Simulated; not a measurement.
## One base run on NaHF2 (C2, 4 atoms in the cell) and variants with one or two settings moved

```xyz
4
Lattice="2.6340 -2.4923 0.0000 2.6340 2.4923 0.0000 -0.4542 0.0000 3.2112" Properties=species:S:1:pos:R:3 pbc="T T T"
Na     2.6340    -1.4020     0.0000
H      2.4070     1.9831     1.6056
F      0.8522    -0.3148     1.9617
F      3.9617    -0.3148     1.2495
```

Base run A: HSE06, default PAW files made with PBE, self-consistent single point.

Its settings: basis.ecutwfc = 420 eV; kpoints.mp_grid.grid = 5 5 6; hamiltonian.xc = hse06; hamiltonian.pseudopotentials = {kind: paw} (the program's default PAW files); scf.occupations.method = fermi_dirac; scf.occupations.width = 0.05 eV.

The starting cell comes from a database of computed structures (which also holds hypothetical and non-ambient phases and stackings), without a prior relaxation at this level. Its lattice was rescaled by a random factor within 2.5 % of one. In the base run, with a pressure of about 3 GPa the cell is away from its equilibrium volume at this level. The program's pressure includes its estimate of the finite-basis (Pulay) stress.

ΔF is the free energy per atom less that of run A. A dash stands where there is no value to compare (another energy zero or no entropy term, no result, no spin, no clean gap, or a mesh too coarse for one). Absolute energies have different zeros for different potentials, functionals, Hubbard and dispersion terms and are not compared across them.

Run A gave: pressure (GPa) 3.40; largest force (eV/Å) 0.859; gap on the mesh (eV) 8.748; rough core time (s) 70.

Runs:
- B: hamiltonian.xc: hse06 → pbesol [PBEsol]
- C: hamiltonian.xc: hse06 → pbe0 [PBE0]
- D: scf.convergence.dr2_threshold: default (1e-07 eV) → 1e-05 eV
- E: scf.mixing.algorithm: default (the program chose MSR1) → anderson; scf.mixing.beta: default → 0.2
- F: scf.mixing.preconditioner: default (the program chose none) → none
- G: scf.mixing.algorithm: default (the program chose MSR1) → msr1

What does run C change against A?

The pressure hardly changes (3.40 to 3.38 GPa), the largest force moves little (0.859 to 0.850 eV/Å) and the gap on the mesh goes from 8.748 to 9.529 eV.

What does run B change against A?

The pressure goes from 3.40 to 3.88 GPa, the largest force goes from 0.859 to 0.486 eV/Å and the gap on the mesh goes from 8.748 to 6.436 eV.

```tsv
run	ΔF (meV/atom)	pressure (GPa)	largest force (eV/Å)	gap on the mesh (eV)	rough core time (s)
A	0.00	3.40	0.859	8.748	70
B	–	3.88	0.486	6.436	2
C	–	3.38	0.850	9.529	70
D	0.00	3.40	0.859	8.748	70
E	0.00	3.40	0.859	8.748	60
F	0.00	3.40	0.859	8.748	70
G	0.00	3.40	0.859	8.748	60
```

Keys are those of the program.
